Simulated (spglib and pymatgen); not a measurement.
Rb₂Pd₃Se₄: a form to analyse

```
Rb2Pd3Se4
1.0
    0.00000     5.57953    13.79400
    3.20379     0.00000    13.79400
    3.20379     5.57953     0.00000
Rb Pd Se
4 6 8
Direct
  0.57505   0.57505   0.42495
  0.42495   0.42495   0.57505
  0.67495   0.67495   0.82505
  0.82505   0.82505   0.67495
  0.75050   0.75050   0.24950
  0.24950   0.24950   0.75050
  0.49950   0.49950   0.00050
  0.00050   0.00050   0.49950
  0.00000   0.00000   0.00000
  0.25000   0.25000   0.25000
  0.22948   0.88912   0.10330
  0.88912   0.22948   0.77810
  0.77810   0.10330   0.88912
  0.10330   0.77810   0.22948
  0.02052   0.36088   0.14670
  0.36088   0.02052   0.47190
  0.47190   0.14670   0.36088
  0.14670   0.47190   0.02052
```

Problem. Compute the reciprocal basis b1, b2, b3 (a_i·b_j = 2π δ_ij).

Solution. rows in 1/Å:
```
-0.9806   0.5631   0.2278
 0.9806  -0.5631   0.2278
 0.9806   0.5631  -0.2278
```

Zone volume 0.5030 Å⁻³.

Problem. How many irreducible k-points remain of a Γ-centred 6×6×6 mesh, with time reversal?

Solution. 46 of 216.

Coordinates from mp-14340 of the Materials Project (computed, not measured). (spglib and pymatgen; tolerance 0.01 Å.)
